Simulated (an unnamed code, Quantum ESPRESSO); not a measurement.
# CaICl (P3m1): third-order response, part 2 of 3

Wanted: vibrational spectra of CaICl (P3m1) from linear and non-linear response.

Quantum ESPRESSO 8.0 development, patched; DFT LDA, scalar-relativistic, plane waves, PseudoDojo norm-conserving pseudopotentials.

So far. Step 2 (A first look): A gap of 4.0 eV opens on this mesh, so the crystal is taken as an insulator; the start stands at -2.2 GPa. Step 4 (Ground state): The cell stands at 6.7e-4 GPa, close enough for phonons. The relaxed cell has a = 4.185, c = 6.103 Å (conventional setting).

The structure was built from a prototype and need not be the compound's stable phase.

**5. Zone-centre response**

At q = 0 one unit cell holds all displacements; symmetry groups them into irreducible representations that are solved one by one. The response to a field gives ε∞ and the Born charges, which polar modes need. Third-order response adds the Raman tensors.

ph.in reads:

```
phonons
 &inputph
    prefix='x',
    outdir='./tmp',
    fildyn='g.dyn',
    tr2_ph=1.0d-18,
    epsil=.true.,
    lraman=.true.,
    elop=.true.,
 /
0.000000000000 0.000000000000 0.000000000000
```

Launch:

```sh
$ OMP_NUM_THREADS=1 mpirun -n 4 ph.x -nk 4 -in ph.in > ph.out
```

Log:

```text
[banners, grids, parts of the stress and lines that vanish by symmetry left out]
[banner, memory and clock lines left out]
Program PHONON v.8.0dev

[...]
(   1q-points):
[...]
Exchange-correlation= PW
                           (   1   4   0   0   0   0   0)
[...]
kinetic-energy cut-off    =      72.0000  Ry
     charge density cut-off    =     288.0000  Ry
     convergence threshold     =      1.0E-18
[...]
Exchange-correlation= PW
                           (   1   4   0   0   0   0   0)
[...]
q = (   0.0000000   0.0000000   0.0000000 )
      7 Sym.Ops. (with q -> -q+G )
     G cutoff =  456.2266  (  51519 G-vectors)     FFT grid: ( 45, 45, 64)
     number of k points=    24
[...]
Mode symmetry, C_3v (3m)   point group:
[...]
Dielectric constant
[...]
End of electric fields calculation
          Dielectric constant in cartesian axis
          (       3.868201499       0.000000000       0.000000000 )
          (       0.000000000       3.868201499       0.000000000 )
          (       0.000000000      -0.000000000       3.406912186 )
          Effective charges (d Force / dE) in cartesian axis without acoustic sum rule applied (asr)
           atom    1  Ca    Mean Z*:        2.23147
      Ex  (        2.48887        0.00000        0.00000 )
      Ey  (        0.00000        2.48887       -0.00000 )
      Ez  (        0.00000        0.00000        1.71667 )
           atom    2  Cl    Mean Z*:       -1.24919
      Ex  (       -1.38492       -0.00000        0.00000 )
      Ey  (       -0.00000       -1.38492        0.00000 )
      Ez  (        0.00000        0.00000       -0.97773 )
           atom    3  I     Mean Z*:       -0.99097
      Ex  (       -1.11676        0.00000        0.00000 )
      Ey  (        0.00000       -1.11676        0.00000 )
      Ez  (        0.00000        0.00000       -0.73938 )
          Effective charges Sum: Mean:       -0.00869
[...]
Effective charges (d Force / dE) in cartesian axis with asr applied:
           atom    1  Ca    Mean Z*:        2.23437
[...]
atom    2  Cl    Mean Z*:       -1.24629
[...]
atom    3  I     Mean Z*:       -0.98807
[...]
Dielectric constant from finite-differences
          (       3.868183818      -0.000000000       0.000000000 )
          (      -0.000000000       3.868183818      -0.000000000 )
          (       0.000000000      -0.000000000       3.406904394 )
[...]
(      -0.000000000       6.194797620      -4.588806344 )
          (       6.194797620       0.000000000       0.000000000 )
          (      -4.588806344       0.000000000       0.000000000 )
          (       6.194797620      -0.000000000      -0.000000000 )
          (      -0.000000000      -6.194797620      -4.588806344 )
          (      -0.000000000      -4.588806344       0.000000000 )
          (      -4.588806344       0.000000000       0.000000000 )
          (       0.000000000      -4.588806344       0.000000000 )
[...]
(       0.000000000       0.083802349      -0.014754412 )
          (       0.000000000      -0.014754412       0.000000000 )
          (      -0.208328213      -0.000000000       0.000000000 )
          (      -0.000000000      -0.208328213       0.000000000 )
          (       0.000000000       0.000000000      -0.674628875 )
[...]
Representation #   1 mode #   1
[...]
End of self-consistent calculation
     Convergence has been achieved
     Representation #   2 mode #   2
[...]
End of self-consistent calculation
     Convergence has been achieved
     Representation #   3 mode #   3
[...]
End of self-consistent calculation
     Convergence has been achieved
     Representation #   4 modes #   4   5
[...]
End of self-consistent calculation
     Convergence has been achieved
     Representation #   5 modes #   6   7
[...]
End of self-consistent calculation
     Convergence has been achieved
     Representation #   6 modes #   8   9
[...]
End of self-consistent calculation
     Convergence has been achieved
[...]
Dielectric constant in cartesian axis
          (       3.868201499       0.000000000       0.000000000 )
          (       0.000000000       3.868201499       0.000000000 )
          (       0.000000000      -0.000000000       3.406912186 )
          Effective charges (d Force / dE) in cartesian axis without acoustic sum rule applied (asr)
           atom    1  Ca    Mean Z*:        2.23147
      Ex  (        2.48887        0.00000        0.00000 )
      Ey  (        0.00000        2.48887       -0.00000 )
      Ez  (        0.00000        0.00000        1.71667 )
           atom    2  Cl    Mean Z*:       -1.24919
      Ex  (       -1.38492       -0.00000        0.00000 )
      Ey  (       -0.00000       -1.38492        0.00000 )
      Ez  (        0.00000        0.00000       -0.97773 )
           atom    3  I     Mean Z*:       -0.99097
      Ex  (       -1.11676        0.00000        0.00000 )
      Ey  (        0.00000       -1.11676        0.00000 )
      Ez  (        0.00000        0.00000       -0.73938 )
          Effective charges Sum: Mean:       -0.00869
[...]
Effective charges (d Force / dE) in cartesian axis with asr applied:
           atom    1  Ca    Mean Z*:        2.23437
[...]
atom    2  Cl    Mean Z*:       -1.24629
[...]
atom    3  I     Mean Z*:       -0.98807
[...]
q = (    0.000000000   0.000000000   0.000000000 )
[...]
freq (    1) =      -0.017318 [THz] =      -0.577675 [cm-1]
     freq (    2) =      -0.017318 [THz] =      -0.577675 [cm-1]
     freq (    3) =       0.008625 [THz] =       0.287696 [cm-1]
     freq (    4) =       3.258402 [THz] =     108.688590 [cm-1]
     freq (    5) =       3.258402 [THz] =     108.688590 [cm-1]
     freq (    6) =       4.393251 [THz] =     146.543093 [cm-1]
     freq (    7) =       6.290697 [THz] =     209.835081 [cm-1]
     freq (    8) =       6.290697 [THz] =     209.835081 [cm-1]
     freq (    9) =       6.741484 [THz] =     224.871693 [cm-1]
[...]
Mode symmetry, C_3v (3m)   point group:
     freq (   1-   2) =         -0.6  [cm-1]   --> E    L_3        I+R
     freq (   3-   3) =          0.3  [cm-1]   --> A_1  L_1        I+R
     freq (   4-   5) =        108.7  [cm-1]   --> E    L_3        I+R
     freq (   6-   6) =        146.5  [cm-1]   --> A_1  L_1        I+R
     freq (   7-   8) =        209.8  [cm-1]   --> E    L_3        I+R
     freq (   9-   9) =        224.9  [cm-1]   --> A_1  L_1        I+R
```

Numbers from this step:

| Quantity | Value |
| --- | --- |
| miss of the charge sum rule | 0.01281 e |
| largest acoustic frequency at the zone centre before the sum rule | -0.58 cm⁻¹ |
| highest optical zone-centre mode (no LO-TO term) | 224.9 cm⁻¹ |
| lowest optical zone-centre mode | 108.7 cm⁻¹ |
| mean high-frequency dielectric constant | 3.714 |
| largest Born charge in size (third of the trace) | 2.232 e |

Born charge (rows field, columns displacement), before the sum rule (e), principal values of the symmetric part by kind of site:

```
atom  atoms with these values    low  middle   high   mean
 Ca1                        1   1.72    2.49   2.49   2.23
 Cl2                        1  -1.38   -1.38  -0.98  -1.25
  I3                        1  -1.12   -1.12  -0.74  -0.99
```

In full for Ca1:

```
2.49 0.00 0.00
0.00 2.49 0.00
0.00 0.00 1.72
```

High-frequency dielectric tensor:

```
3.87 0.00 0.00
0.00 3.87 0.00
0.00 0.00 3.41
```

The acoustic modes at Γ come out as far as 0.6 cm⁻¹ from zero, where they should vanish, a small numerical error; the Born charges miss their sum rule by 0.013 e, which is good.

**6. Zone-centre analysis**

A rigid shift of the crystal must cost nothing, but grids and finite bases break this; the acoustic sum rule is imposed before the matrix is diagonalised again. With Born charges the intensities follow, and the static dielectric tensor.

dynmat.in reads:

```
 &input
    fildyn='g.dyn',
    asr='crystal',
    fileig='dynmat.eig',
    lperm=.true.,
 /
```

Launch:

```sh
$ dynmat.x -in dynmat.in > dynmat.out
```

Log:

```text
[banner, memory and clock lines left out]
Program DYNMAT v.8.0dev

     Reading Dynamical Matrix from file g.dyn
     ...Force constants read
     ...epsilon and Z* read
     ...Raman cross sections read
     Acoustic Sum Rule: || Z*(ASR) - Z*(orig)|| =    1.046716E-02
     Acoustic Sum Rule: ||dyn(ASR) - dyn(orig)||=    2.786023E-06
     A direction for q was not specified:TO-LO splitting will be absent

     Polarizability (A^3 units)
     multiply by 0.524986 for Clausius-Mossotti correction (not under assume_isolated = 'mt')
        21.126817    0.000000    0.000000
         0.000000   21.126817   -0.000000
         0.000000    0.000000   17.729017

     IR activities are in (D/A)^2/amu units
     Raman activities are in A^4/amu units
     multiply Raman by 0.075961 for Clausius-Mossotti correction (not under assume_isolated = 'mt')

# mode   [cm-1]    [THz]      IR          Raman   depol.fact
    1     -0.00   -0.0000    0.0000         0.0003    0.3997
    2     -0.00   -0.0000    0.0000         0.0041    0.1202
    3      0.00    0.0000    0.0000         0.0002    0.5407
    4    108.69    3.2584    0.2324         0.6811    0.7500
    5    108.69    3.2584    0.2324         0.6811    0.7500
    6    146.54    4.3932    0.0001        26.6662    0.1337
    7    209.84    6.2907    4.8113         0.1412    0.7500
    8    209.84    6.2907    4.8113         0.1412    0.7500
    9    224.87    6.7415    2.4180         4.6127    0.0001

Electronic dielectric permittivity tensor (relative, adimensional)
         3.868201    0.000000    0.000000
         0.000000    3.868201   -0.000000
         0.000000    0.000000    3.406912

 ... with zone-center polar mode contributions
         6.839334    0.000000    0.000000
         0.000000    6.839334   -0.000000
         0.000000   -0.000000    4.508775
```

Read from the output:

```
mean static dielectric constant : 6.062
```

Unit eigenvectors of the mass-weighted matrix after the sum rule; no LO-TO term. Modes at Γ, with each element's share of the kinetic energy:

```
mode  frequency (cm⁻¹)  symmetry  Ca %  Cl %  I %
   1               0.0  acoustic    20    18   63
   2               0.0  acoustic    20    18   63
   3               0.0  acoustic    20    18   63
   4             108.7         E    23    41   37
   5             108.7         E    23    41   37
   6             146.5        A1    10    57   33
   7             209.8         E    57    42    1
   8             209.8         E    57    42    1
   9             224.9        A1    70    25    4
```

Displacements in mode 4 (108.7 cm⁻¹), the largest set to 1:
```
Ca1  0.13  0.71  0.00
Cl2  0.18  1.00  0.00
I3  -0.09 -0.50  0.00
```

Displacements in mode 6 (146.5 cm⁻¹), the largest set to 1:
```
Ca1  0.00  0.00  0.39
Cl2  0.00  0.00  1.00
I3   0.00  0.00 -0.40
```

Degenerate modes summed, no LO-TO term. Lines of the infrared spectrum (strongest = 100):

| position (cm⁻¹) | lines merged | label | IR intensity, relative |
| --- | --- | --- | --- |
| 109 | 2 | E | 4.8 |
| 147 | 1 | A1 | 0.0 |
| 210 | 2 | E | 100 |
| 225 | 1 | A1 | 25 |

Degenerate modes summed. Raman lines, with heights relative to the strongest:

```
position (cm⁻¹)  lines merged  label  Raman activity, relative
            109             2      E                       5.1
            147             1     A1                       100
            210             2      E                       1.1
            225             1     A1                        17
```

Static dielectric tensor (ions relaxed, fixed cell):

```
6.84 0.00 0.00
0.00 6.84 0.00
0.00 0.00 4.51
```

The rule moves no optical mode by more than 0.1 cm⁻¹.

**7. Sum rules set otherwise (asr no)**

Without the rule the raw error of the acoustic modes shows.

dynmat.in reads:

```
 &input
    fildyn='g.dyn',
    asr='no',
    fileig='dynmat.eig',
    lperm=.true.,
 /
```

Launch:

```sh
$ dynmat.x -in dynmat.in > dynmat.out
```

Log:

```text
[banner, memory and clock lines left out]
Program DYNMAT v.8.0dev

     Reading Dynamical Matrix from file g.dyn
     ...Force constants read
     ...epsilon and Z* read
     ...Raman cross sections read
     A direction for q was not specified:TO-LO splitting will be absent

     Polarizability (A^3 units)
     multiply by 0.524986 for Clausius-Mossotti correction (not under assume_isolated = 'mt')
        21.126817    0.000000    0.000000
         0.000000   21.126817   -0.000000
         0.000000    0.000000   17.729017

     IR activities are in (D/A)^2/amu units
     Raman activities are in A^4/amu units
     multiply Raman by 0.075961 for Clausius-Mossotti correction (not under assume_isolated = 'mt')

# mode   [cm-1]    [THz]      IR          Raman   depol.fact
    1     -0.58   -0.0173    0.0000         0.0002    0.7500
    2     -0.58   -0.0173    0.0000         0.0002    0.7500
    3      0.29    0.0086    0.0000         0.0042    0.1193
    4    108.69    3.2584    0.2299         0.6811    0.7500
    5    108.69    3.2584    0.2299         0.6811    0.7500
    6    146.54    4.3933    0.0001        26.6663    0.1337
    7    209.84    6.2907    4.8110         0.1412    0.7500
    8    209.84    6.2907    4.8110         0.1412    0.7500
    9    224.87    6.7415    2.4179         4.6126    0.0001

Electronic dielectric permittivity tensor (relative, adimensional)
         3.868201    0.000000    0.000000
         0.000000    3.868201   -0.000000
         0.000000    0.000000    3.406912

 ... with zone-center polar mode contributions
         6.834225    0.000000   -0.000000
         0.000000    6.834225    0.000000
        -0.000000    0.000000    4.508748

 )
 **************************************************************************
```

Read from the output:

```
mean static dielectric constant : 6.059
```

Zone-centre frequencies as printed; negative means imaginary. Modes:

```csv
mode,frequency (cm⁻¹)
1,-0.58
2,-0.58
3,0.29
4,108.7
5,108.7
6,146.5
7,209.8
8,209.8
9,224.9
```

Against the first rule no mode moves by more than 0.6 cm⁻¹.

**8. Sum rules set otherwise: a sum rule for molecules or wires on a crystal**

This rule also removes rotations, which suits wires and not a crystal; it is tried to see the harm.

dynmat.in reads:

```
 &input
    fildyn='g.dyn',
    asr='one-dim',
    fileig='dynmat.eig',
    lperm=.true.,
 /
```

Launch:

```sh
$ dynmat.x -in dynmat.in > dynmat.out
```

Log:

```text
[banner, memory and clock lines left out]
Program DYNMAT v.8.0dev

     Reading Dynamical Matrix from file g.dyn
     ...Force constants read
     ...epsilon and Z* read
     ...Raman cross sections read
asr rotation axis in 1D system=    3
     For the rotational sum rules    1 atoms are taken in another cell, next to their neighbours
     Acoustic Sum Rule: || Z*(ASR) - Z*(orig)|| =    1.046716E-02
     Acoustic Sum Rule: ||dyn(ASR) - dyn(orig)||=    1.078550E-01
     Message from routine dynmat:
     WARNING: the charges keep any dipole. Ignore the strengths of the modes set to zero; with q typed a rigid rotation may get a frequency
     A direction for q was not specified:TO-LO splitting will be absent

     Polarizability (A^3 units)
     multiply by 0.524986 for Clausius-Mossotti correction (not under assume_isolated = 'mt')
        21.126817    0.000000    0.000000
         0.000000   21.126817   -0.000000
         0.000000    0.000000   17.729017

     IR activities are in (D/A)^2/amu units
     Raman activities are in A^4/amu units
     multiply Raman by 0.075961 for Clausius-Mossotti correction (not under assume_isolated = 'mt')

# mode   [cm-1]    [THz]      IR          Raman   depol.fact
    1     -0.00   -0.0000    0.1478         0.0375    0.6682
    2     -0.00   -0.0000    0.4686         0.1090    0.7434
    3      0.00    0.0000    0.0061         0.0019    0.6388
    4      0.00    0.0000    1.3634         0.3287    0.7500
    5    109.16    3.2726    0.1603         0.6908    0.7500
    6    146.54    4.3932    0.0001        26.6662    0.1337
    7    159.31    4.7760    3.1919         0.3319    0.7500
    8    210.51    6.3108    4.7492         0.1494    0.7500
    9    224.87    6.7415    2.4180         4.6127    0.0001

Electronic dielectric permittivity tensor (relative, adimensional)
         3.868201    0.000000    0.000000
         0.000000    3.868201   -0.000000
         0.000000    0.000000    3.406912

 ... with zone-center polar mode contributions
         7.125837   -0.441810   -0.000000
        -0.441810    6.287983   -0.000000
        -0.000000   -0.000000    4.508775
```

The run ended normally, but on settings that are not sound.

The fault: a sum rule for molecules or wires on a crystal; 1 optical mode is projected out to zero frequency, as if it were a rotation, and the static dielectric tensor is spoilt.

For a crystal the rule has to be 'simple' or 'crystal'.

Zone-centre frequencies as printed; negative means imaginary. Modes:

| mode | frequency (cm⁻¹) |
| --- | --- |
| 1 | 0 |
| 2 | 0 |
| 3 | 0 |
| 4 | 0 |
| 5 | 109.2 |
| 6 | 146.5 |
| 7 | 159.3 |
| 8 | 210.5 |
| 9 | 224.9 |

**9. Modes along a direction of q (1 0 0)**

A longitudinal polar mode sets up a macroscopic field that stiffens it; the term hangs on the direction from which q goes to zero.

dynmat.in reads:

```
 &input
    fildyn='g.dyn',
    asr='crystal',
    fileig='dynmat.eig',
    q(1)=1.0,
    q(2)=0.0,
    q(3)=0.0,
 /
```

Launch:

```sh
$ dynmat.x -in dynmat.in > dynmat.out
```

Log:

```text
[banner, memory and clock lines left out]
Program DYNMAT v.8.0dev

     Reading Dynamical Matrix from file g.dyn
     ...Force constants read
     ...epsilon and Z* read
     ...Raman cross sections read
     Acoustic Sum Rule: || Z*(ASR) - Z*(orig)|| =    1.046716E-02
     Acoustic Sum Rule: ||dyn(ASR) - dyn(orig)||=    2.786023E-06

     Polarizability (A^3 units)
     multiply by 0.524986 for Clausius-Mossotti correction (not under assume_isolated = 'mt')
        21.126817    0.000000    0.000000
         0.000000   21.126817   -0.000000
         0.000000    0.000000   17.729017

     IR activities are in (D/A)^2/amu units
     Raman activities are in A^4/amu units
     multiply Raman by 0.075961 for Clausius-Mossotti correction (not under assume_isolated = 'mt')

# mode   [cm-1]    [THz]      IR          Raman   depol.fact
    1     -0.00   -0.0000    0.0000         0.0002    0.7499
    2      0.00    0.0000    0.0000         0.0042    0.1195
    3      0.00    0.0000    0.0000         0.0002    0.7003
    4    108.69    3.2584    0.2324         0.6811    0.7500
    5    111.97    3.3569    0.0630         0.7043    0.7500
    6    146.54    4.3932    0.0001        26.6662    0.1337
    7    209.84    6.2907    4.8113         0.1412    0.7500
    8    224.87    6.7415    2.4180         4.6127    0.0001
    9    270.83    8.1193    4.9807         0.1180    0.7500

[end of the log left out, with the tail of the file of modes that dynmat.x writes under the same name]
```

Read from the output:

| Item | Value |
| --- | --- |
| highest mode moved by the LO-TO term | 270.8 cm⁻¹ |

Zone-centre frequencies as printed; negative means imaginary. Modes:

```
mode  frequency (cm⁻¹)
   1                 0
   2                 0
   3                 0
   4             108.7
   5               112
   6             146.5
   7             209.8
   8             224.9
   9             270.8
```

The field moves 2 modes; the highest of them now lies at 271 cm⁻¹, where the highest that moved away lay at 210.

**10. The LO-TO splitting (0 0 1)**

dynmat.in reads:

```
 &input
    fildyn='g.dyn',
    asr='crystal',
    fileig='dynmat.eig',
    q(1)=0.0,
    q(2)=0.0,
    q(3)=1.0,
 /
```

Launch:

```sh
$ dynmat.x -in dynmat.in > dynmat.out
```

Log:

```text
[banner, memory and clock lines left out]
Program DYNMAT v.8.0dev

     Reading Dynamical Matrix from file g.dyn
     ...Force constants read
     ...epsilon and Z* read
     ...Raman cross sections read
     Acoustic Sum Rule: || Z*(ASR) - Z*(orig)|| =    1.046716E-02
     Acoustic Sum Rule: ||dyn(ASR) - dyn(orig)||=    2.786023E-06

     Polarizability (A^3 units)
     multiply by 0.524986 for Clausius-Mossotti correction (not under assume_isolated = 'mt')
        21.126817    0.000000    0.000000
         0.000000   21.126817   -0.000000
         0.000000    0.000000   17.729017

     IR activities are in (D/A)^2/amu units
     Raman activities are in A^4/amu units
     multiply Raman by 0.075961 for Clausius-Mossotti correction (not under assume_isolated = 'mt')

# mode   [cm-1]    [THz]      IR          Raman   depol.fact
    1     -0.00   -0.0000    0.0000         0.0016    0.1471
    2     -0.00   -0.0000    0.0000         0.0028    0.1283
    3      0.00    0.0000    0.0000         0.0002    0.7484
    4    108.69    3.2584    0.2324         0.6811    0.7500
    5    108.69    3.2584    0.2324         0.6811    0.7500
    6    146.54    4.3933    0.0000        26.7024    0.1335
    7    209.84    6.2907    4.8113         0.1412    0.7500
    8    209.84    6.2907    4.8113         0.1412    0.7500
    9    258.69    7.7554    2.4180         4.5765    0.0002

[end of the log left out, with the tail of the file of modes that dynmat.x writes under the same name]
```

Read from the output:

```yaml
highest_mode_moved_by_the_lo_to_term: 258.7 cm⁻¹
```

Zone-centre frequencies as printed; negative means imaginary. Modes:

```csv
mode,frequency (cm⁻¹)
1,0
2,0
3,0
4,108.7
5,108.7
6,146.5
7,209.8
8,209.8
9,258.7
```

The field moves one mode, from 225 to 259 cm⁻¹; the others stay.

[end of part 2 of 3]

[Host names and launcher messages were left out of these logs when they were recorded.]

[Logs are printed without paths, hosts, clocks, repeated set-up lines and the standing remarks that a program may print on its own settings, such as how far it seeks lower states.]

[Hosts, paths, dates, database ids (printed as entryN), source tags and the programs' standing remarks are cut or masked in the printed files.]
